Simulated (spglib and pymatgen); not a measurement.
# Ba$_{2}$MnO$_{4}$ structure problem

Ba2MnO4: tetragonal, a = 4.0592 Å, b = 4.0592 Å, c = 13.3012 Å, α = 90.00°, β = 90.00°, γ = 90.00°.

Problem. Compute d for (-1 1 1) and (3 1 -1) and their interplanar angle.

Solution. d(-1 1 1) = 2.806 Å, d(3 1 -1) = 1.278 Å, angle between normals 117.1°; both lie in the zone [-1 1 -2].

Problem. Compute d for (2 1 -1) and (3 -2 1) and their interplanar angle.

Solution. d(2 1 -1) = 1.799 Å, d(3 -2 1) = 1.122 Å, angle between normals 61.4°; both lie in the zone [-1 -5 -7].

Problem. Compute d for (3 -2 2) and (-1 0 2) and their interplanar angle.

Solution. d(3 -2 2) = 1.110 Å, d(-1 0 2) = 3.465 Å, angle between normals 127.8°; both lie in the zone [-2 -4 -1].

Structure: Materials Project mp-753330, relaxed with DFT. Worked out with spglib and pymatgen to 0.01 Å.
